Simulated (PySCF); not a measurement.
SMILES Cl[Si](Cl)(Cl)[Si](Cl)(Cl)[Si](Cl)(Cl)Cl (PBE0/def2-SVP optimised geometry):

```
11

Cl     1.360    -0.969     0.000
Si    -0.690    -0.969     0.000
Cl    -1.360     0.969     0.000
Cl    -1.374    -1.931     1.674
Si    -1.468    -2.055    -1.924
Cl    -3.529    -2.065    -1.857
Cl    -0.747    -3.987    -1.898
Si    -0.816    -1.073    -3.948
Cl     1.232    -1.023    -4.043
Cl    -1.549    -2.157    -5.523
Cl    -1.539     0.843    -4.040
```

Level of theory: PySCF with PBE0/def2-TZVP.

What are the frontier orbital energies and the dipole moment?

HOMO-2 -9.52 eV, HOMO-1 -9.48 eV, HOMO -8.32 eV, LUMO -1.96 eV, LUMO+1 -1.63 eV; dipole moment 0.04 D.

On the same geometry PBE/def2-TZVP in PySCF 2.14.0 gives HOMO-2 -8.13 eV, HOMO-1 -8.08 eV, HOMO -7.13 eV, LUMO -2.70 eV, LUMO+1 -2.41 eV; dipole moment 0.03 D.

Meta-Löwdin charges at PBE0/def2-TZVP: Cl1 -0.25, Si2 0.76, Cl3 -0.25, Cl4 -0.25, Si5 0.49, Cl6 -0.25, Cl7 -0.25, Si8 0.76, Cl9 -0.25, Cl10 -0.25, Cl11 -0.25.
